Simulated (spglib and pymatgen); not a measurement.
Mg₄AlSi₃: one structure

A powder of Mg4AlSi3 is tetragonal.

Simulated powder pattern, Cu Kα, λ = 1.54184 Å (kinematic, ideal powder, no thermal factors, no anomalous dispersion; the 18 strongest lines at most, above 1 %, up to 2θ = 90°):

```json
[
 {"2θ (°)": "12.81", "I/Imax (%)": "5.9"},
 {"2θ (°)": "23.10", "I/Imax (%)": "6.3"},
 {"2θ (°)": "32.31", "I/Imax (%)": "7.3"},
 {"2θ (°)": "33.18", "I/Imax (%)": "7.1"},
 {"2θ (°)": "36.31", "I/Imax (%)": "100"},
 {"2θ (°)": "37.82", "I/Imax (%)": "22"},
 {"2θ (°)": "38.83", "I/Imax (%)": "11"},
 {"2θ (°)": "39.11", "I/Imax (%)": "14"},
 {"2θ (°)": "43.64", "I/Imax (%)": "40"},
 {"2θ (°)": "43.89", "I/Imax (%)": "7.5"},
 {"2θ (°)": "48.28", "I/Imax (%)": "7.0"},
 {"2θ (°)": "60.02", "I/Imax (%)": "5.8"},
 {"2θ (°)": "61.68", "I/Imax (%)": "9.9"},
 {"2θ (°)": "69.03", "I/Imax (%)": "9.8"},
 {"2θ (°)": "70.49", "I/Imax (%)": "5.6"},
 {"2θ (°)": "73.82", "I/Imax (%)": "7.6"},
 {"2θ (°)": "79.51", "I/Imax (%)": "5.5"},
 {"2θ (°)": "81.79", "I/Imax (%)": "7.5"}
]
```

Task: Index the lines and give the lattice centring and cell parameters.

Result: Centring P, a = 6.5593 Å, b = 6.5593 Å, c = 13.8206 Å, α = 90.00°, β = 90.00°, γ = 90.00°. Lines: 12.81° (002), 23.10° (112), 32.31° (114), 33.18° (212), 36.31° (213), 37.82° (204), 38.83° (220), 39.11° (006), 43.64° (310), 43.89° (116), 48.28° (206), 60.02° (316), 61.68° (413), 69.03° (219), 70.49° (406), 73.82° (336), 79.51° (514), 81.79° (523). The structure behind the pattern has space group P4/ncc, origin choice 1 (No. 130); the lines alone need not fix it.

Coordinates from mp-1198317 of the Materials Project (computed, not measured). Worked out with spglib and pymatgen to 0.01 Å.
